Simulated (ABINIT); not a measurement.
Troubleshooting ABINIT: a failed run on SrTe (Fm-3m, 2 atoms in the cell). The aim is a self-consistent single point with DFT, PBE, plane waves, PAW (JTH v2.0 PBE PAW).

Input as run:

```
# SrTe, JTH v2.0 PBE PAW
pp_dirpath "./"
pseudos "Sr.GGA_PBE-JTH.xml, Te.GGA_PBE-JTH.xml"
acell 3*1.0 Angstrom
rprim
        -0.0000000000    3.3558350000    3.3558350000
         3.3558350000    0.0000000000    3.3558350000
         3.3558350000    3.3558350000   -0.0000000000
natom 2
ntypat 2
znucl 38 52
typat 1 2
xcart
         0.0000000000    0.0000000000    0.0000000000
         3.3558350000    3.3558350000    3.3558350000
      Angstrom
ecut 20 Ha
pawecutdg 40 Ha
pawxcdev 0
occopt 7
tsmear 0.00183747
nband 7
kptopt 1
ngkpt 6 6 6
nshiftk 1
shiftk 0 0 0
nstep 50
toldfe 1.0e-09
prtwf 0
prtden 0
```

Log, with long lists cut:

```
=======================================================
 invars1m : enter jdtset= 0
 ingeo: takes atomic coordinates from input array xcart

--- !COMMENT
src_file: m_symfind.F90
src_line: 823
message: |
    The tolerance on symmetries =   1.000E-05 is bigger than 1.0e-8.
    In order to avoid spurious effects, the atomic coordinates have been
   [... lines left out ...]
    So, do not be surprised by the fact that your input variables (xcart, xred, ...)
    do not correspond exactly to the ones echoed by ABINIT, the latter being used to do the calculations.
    This is not a problem per se.
    Still, in order to avoid this symmetrization (e.g. for specific debugging/development), decrease tolsym to 1.0e-8 or lower,
    or (much preferred) use input primitive vectors that are accurate to better than 1.0e-8.
    This message will only be printed once, even if there are other datasets where tolsym is bigger than 1.0e-8.
...

 symlatt: the Bravais lattice is cF (face-centered cubic)
 symspgr: spgroup= 225  Fm -3 m   (=Oh^5)
 symspgr: optical characteristics = isotropic
 Perdew, Burke & Ernzerhof
 J. P. Perdew, K. Burke, and M. Ernzerhof, Phys. Rev. Lett. 77, 3865 (1996)
 J. P. Perdew, K. Burke, and M. Ernzerhof, Phys. Rev. Lett. 78, 1396 (1997)
 Perdew, Burke & Ernzerhof
 J. P. Perdew, K. Burke, and M. Ernzerhof, Phys. Rev. Lett. 77, 3865 (1996)
 J. P. Perdew, K. Burke, and M. Ernzerhof, Phys. Rev. Lett. 78, 1396 (1997)

--- !ERROR
src_file: m_dtset.F90
src_line: 1287
mpi_rank: 0
message: |
    Initialization of occ variables with occopt: 7
    There are not enough bands to get charge balance right with nelect:  1.6000E+01
    Action: modify input file
    (check the pseudopotential charges, the variable cellcharge, the variable jellslab,
    and the declared number of bands, nband)
...

 abinit_abort: decision taken to exit. Check above messages for more info
Abort(13) on node 0 (rank 0 in comm 0): application called MPI_Abort(MPI_COMM_WORLD, 13) - process 0

--- !ERROR
src_file: m_dtset.F90
src_line: 1287
mpi_rank: 0
message: |
    Initialization of occ variables with occopt: 7
    There are not enough bands to get charge balance right with nelect:  1.6000E+01
    Action: modify input file
    (check the pseudopotential charges, the variable cellcharge, the variable jellslab,
    and the declared number of bands, nband)
...
```

**Question.** Read the log: what does the program object to, and what is the fix?

**Answer.** The fault is too few bands; here the program stops on it instead of giving results. To fix it, raise the band count or leave it to the default. The program stopped before any SCF iteration.

An input that runs soundly differs in these lines (not the only fix; some lines may just follow from the change or write a value another way):
```diff
-nband 7
+nband 13
```

With that input, the run converged in 10 iterations: free energy E − TS -1074.62 eV; top of the valence band (on the code's own zero) -1.88 eV; gap on the k-point mesh 1.75 eV; pressure 0.09 GPa (DFT, PBE, plane waves, PAW (JTH v2.0 PBE PAW)).

On the sound input: the starting cell comes from a database of computed structures (which also holds hypothetical and non-ambient phases and stackings), without a prior relaxation at this level. Spin-orbit coupling is off.
